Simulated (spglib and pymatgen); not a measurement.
```
CELL_PARAMETERS angstrom
      5.66556     0.00000     0.00000
      0.00000     7.54369     0.00000
      0.00000     0.00000     5.25264
ATOMIC_POSITIONS crystal
  Dy 0.07072 0.75000 0.01988
  Dy 0.92928 0.25000 0.98012
  Dy 0.42928 0.25000 0.51988
  Dy 0.57072 0.75000 0.48012
  V  0.00000 0.50000 0.50000
  V  0.50000 0.50000 0.00000
  V  0.50000 0.00000 0.00000
  V  0.00000 0.00000 0.50000
  O  0.69020 0.44297 0.69437
  O  0.30980 0.55703 0.30563
  O  0.80980 0.55703 0.19437
  O  0.19020 0.44297 0.80563
  O  0.19020 0.05703 0.80563
  O  0.80980 0.94297 0.19437
  O  0.30980 0.94297 0.30563
  O  0.69020 0.05703 0.69437
  O  0.54377 0.25000 0.11487
  O  0.45623 0.75000 0.88513
  O  0.95623 0.75000 0.61487
  O  0.04377 0.25000 0.38513
```

Give the reciprocal lattice vectors (with 2π) and the volume of the Brillouin zone.

rows in 1/Å:
```
1.1090  0.0000  0.0000
0.0000  0.8329  0.0000
0.0000  0.0000  1.1962
```

Zone volume 1.105 Å⁻³.

How many irreducible k-points remain of a Γ-centred 4×4×4 mesh, with time reversal?

27 of 64.

The structure is the DFT-relaxed one (GGA, GGA+U or r2SCAN) of Materials Project entry mp-22789. (spglib and pymatgen; tolerance 0.01 Å.)
